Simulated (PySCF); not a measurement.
C2HO3, SMILES O=[C]C(=O)O, multiplicity 2.

The structure is a stationary point at ωB97X-D3(BJ)/def2-SVP. The geometry has at least one imaginary mode, so it is a saddle point at that level. The isomer is the one that the SMILES or the coordinates give; other isomers of the formula were not compared. One conformer was computed; it need not be the lowest.

Level of theory: TDA-M06-2X/def2-SVPD in PySCF.

Vertical excitations. 

```json
[
 {"state": "root 1", "energy (eV)": "1.04", "λ (nm)": "1196", "f": "0.000", "main pairs": "α HOMO→LUMO 98 %"},
 {"state": "root 2", "energy (eV)": "3.88", "λ (nm)": "320", "f": "0.000", "main pairs": "β HOMO→LUMO 93 %"},
 {"state": "root 3", "energy (eV)": "4.91", "λ (nm)": "253", "f": "0.006", "main pairs": "α HOMO→LUMO+2 46 %, α HOMO→LUMO+1 45 %"},
 {"state": "root 4", "energy (eV)": "5.21", "λ (nm)": "238", "f": "0.025", "main pairs": "α HOMO→LUMO+3 13 %, β HOMO−1→LUMO 71 %"},
 {"state": "root 5", "energy (eV)": "5.66", "λ (nm)": "219", "f": "0.001", "main pairs": "α HOMO→LUMO+1 50 %, α HOMO→LUMO+2 43 %"},
 {"state": "root 6", "energy (eV)": "5.69", "λ (nm)": "218", "f": "0.067", "main pairs": "α HOMO→LUMO+3 51 %, α HOMO−1→LUMO 28 %, β HOMO−1→LUMO 5 %"},
 {"state": "root 7", "energy (eV)": "5.94", "λ (nm)": "209", "f": "0.006", "main pairs": "α HOMO−1→LUMO 34 %, β HOMO→LUMO+1 54 %"},
 {"state": "root 8", "energy (eV)": "6.74", "λ (nm)": "184", "f": "0.001", "main pairs": "β HOMO−1→LUMO+1 87 %"},
 {"state": "root 9", "energy (eV)": "6.93", "λ (nm)": "179", "f": "0.020", "main pairs": "α HOMO→LUMO+6 30 %, α HOMO→LUMO+3 19 %, α HOMO−5→LUMO 8 %, β HOMO→LUMO+1 14 %, β HOMO−3→LUMO 12 %"},
 {"state": "root 10", "energy (eV)": "7.01", "λ (nm)": "177", "f": "0.000", "main pairs": "α HOMO→LUMO+4 91 %"}
]
```
Unrestricted roots are not spin-pure.
